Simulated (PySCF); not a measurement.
Gas-phase reaction: 3 NH = NH3 + 2 N

Energies from PySCF, thermal terms from the rigid-rotor harmonic-oscillator model, ideal gas at 1 bar. 'Table' is the NASA 1993 thermochemical table (part measured, part estimated). † marks an energy on the PBE0/def2-TZVP geometry and frequencies; other levels use their own. MP2 and CCSD(T) freeze the core. 6-31G* has spherical d functions here. Open shells (unrestricted): NH (multiplicity 3), N (multiplicity 4); the rest are closed-shell singlets. B3LYP is the form with VWN-RPA correlation. MP2 isn't extrapolated to the basis-set limit; its ΔH°(298 K) is -217.6 kJ in def2-SVP and -215.2 kJ in def2-TZVPP. CCSD(T) isn't extrapolated to the basis-set limit; its ΔH°(298 K) is -190.4 kJ in def2-SVP and -183.2 kJ in def2-TZVPP. The harmonic model lacks anharmonicity and excited electronic states, which grow with temperature; levels with a mode under 35 cm⁻¹ are left out. The table's entry may be an old estimate for NH (not checked at source).

```json
[
 {"level": "table", "ΔH°(298 K), kJ": "-171.7", "minus table": "-", "ΔG°(800 K), kJ": "-134.4"},
 {"level": "B3LYP/6-31G*", "ΔH°(298 K), kJ": "-128.4", "minus table": "43.3", "ΔG°(800 K), kJ": "-90.5"},
 {"level": "CCSD(T)/def2-TZVPP†", "ΔH°(298 K), kJ": "-183.2", "minus table": "-11.5", "ΔG°(800 K), kJ": "-145.8"},
 {"level": "HF/6-31G*", "ΔH°(298 K), kJ": "-174.2", "minus table": "-2.5", "ΔG°(800 K), kJ": "-136.7"},
 {"level": "MP2/def2-SVP†", "ΔH°(298 K), kJ": "-217.6", "minus table": "-45.9", "ΔG°(800 K), kJ": "-180.2"},
 {"level": "MP2/def2-TZVPP†", "ΔH°(298 K), kJ": "-215.2", "minus table": "-43.5", "ΔG°(800 K), kJ": "-177.8"},
 {"level": "PBE/def2-SVP", "ΔH°(298 K), kJ": "-129.2", "minus table": "42.5", "ΔG°(800 K), kJ": "-91.4"},
 {"level": "PBE/def2-TZVP†", "ΔH°(298 K), kJ": "-125.2", "minus table": "46.5", "ΔG°(800 K), kJ": "-87.8"},
 {"level": "PBE0/def2-SVP†", "ΔH°(298 K), kJ": "-141.3", "minus table": "30.4", "ΔG°(800 K), kJ": "-103.9"},
 {"level": "ωB97M-V/def2-TZVP†", "ΔH°(298 K), kJ": "-157.7", "minus table": "14.0", "ΔG°(800 K), kJ": "-120.3"}
]
```
